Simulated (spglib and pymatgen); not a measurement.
Space group F-43m (No. 216); a = 7.9050 Å, b = 7.9050 Å, c = 7.9050 Å, α = 90.00°, β = 90.00°, γ = 90.00°

```tsv
atom	site	symmetry	x	y	z
Ca	4d	-43m	0.7500	0.7500	0.7500
Er	4a	-43m	0.0000	0.0000	0.0000
Al	16e	.3m	0.3748	0.3748	0.3748
```

Question: How many optical modes are there at Γ, of which symmetry, and which show in IR and Raman spectra?

Answer: Point group -43m, 6 atoms in the primitive cell, 18 modes. Γ = A1 + E + T1 + 4T2. Acoustic: T2. IR active: 3T2. Raman active: A1 + E + 3T2. Silent: T1. (Labels as in phonopy's character tables, standard setting.)

Structure: Materials Project mp-1227226, relaxed with DFT. By spglib and pymatgen, symprec 0.01 Å.
